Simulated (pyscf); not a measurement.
Structures and frequencies: ωB97X-D3(BJ)/def2-SVP in PySCF.

### Question
H₃Sn–O–SnH₃ (SMILES [SnH3][O][SnH3]) + H₂O (SMILES O) + H₂O (SMILES O) → HO–SnH₃ (SMILES [OH][SnH3]) + HO–SnH₃ (SMILES [OH][SnH3]) + H₂O (SMILES O)
Surface: singlet. Broken: O–Sn, H–O, H–O. Formed: O–Sn, H–O, H–O. Give ΔE‡ and ΔE from ωB97M-D3(BJ)/def2-TZVP, relative to the separated reactants.

### Answer
ΔE‡ = -5.1 kcal/mol, ΔE = +1.5 kcal/mol. Zero-point energy shifts the barrier by +1.9 kcal/mol. It is a multi-bond step, with an imaginary mode of 1025i cm⁻¹. On the reactant side the descent ends in a bound adduct, 19.7 kcal/mol under the separated species and 12.9 kcal/mol under the saddle at ωB97X-D3(BJ)/def2-TZVP. On the product side the descent ends in an adduct with a O–Sn contact (not fully relaxed), 23.3 kcal/mol under the separated species and 12.9 kcal/mol under the saddle at ωB97X-D3(BJ)/def2-TZVP. At ωB97M-D3(BJ) the saddle lies under the separated reactants, which points to a path from their complex (located at ωB97X-D3(BJ) alone). At ωB97M-D3(BJ) the saddle lies under the separated products, which points to a path from their complex (located at ωB97X-D3(BJ) alone), and parting the products costs more than the saddle. What is counted as broken (O–Sn) persists as a longer contact in the product adduct; parting that adduct is a step of its own. H₃Sn–O–SnH₃ lies 9.1 kcal/mol over its isomer HO–SnH₂–SnH₃ (electronic energy, ωB97M-D3(BJ)/def2-TZVP). This is the saddle that the search found; another between the same sides may lie lower. Elements past Kr carry the def2 core potentials, without spin-orbit coupling.
